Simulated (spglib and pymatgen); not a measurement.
**LaCu2Ni3 in P6/mmm**

```cif
data_Cu2LaNi3
_chemical_formula_sum 'La1 Cu2 Ni3'
_space_group_name_H-M_alt 'P6/mmm'
_space_group_IT_number 191
_space_group_name_Hall '-P 6 2'
_cell_length_a 5.04136
_cell_length_b 5.04136
_cell_length_c 3.92775
_cell_angle_alpha 90.000
_cell_angle_beta 90.000
_cell_angle_gamma 120.000
loop_
_atom_site_label
_atom_site_type_symbol
_atom_site_symmetry_multiplicity
_atom_site_Wyckoff_symbol
_atom_site_fract_x
_atom_site_fract_y
_atom_site_fract_z
_atom_site_occupancy
La1 La 1 a 0.00000 0.00000 0.00000 1
Cu1 Cu 2 c 0.33333 0.66667 0.00000 1
Ni1 Ni 3 g 0.50000 0.50000 0.50000 1
```

### Question
How many optical modes are there at Γ, of which symmetry, and which show in IR and Raman spectra?

### Answer
Point group 6/mmm, 6 atoms in the primitive cell, 18 modes. Γ = B1g + E2g + 3A2u + B1u + B2u + 4E1u + E2u. Acoustic: A2u + E1u. IR active: 2A2u + 3E1u. Raman active: E2g. Silent: B1g + B1u + B2u + E2u. (Labels as in phonopy's character tables, standard setting.)

The structure is the DFT-relaxed one (GGA, GGA+U or r2SCAN) of Materials Project entry mp-1222916. Worked out with spglib and pymatgen to 0.01 Å.
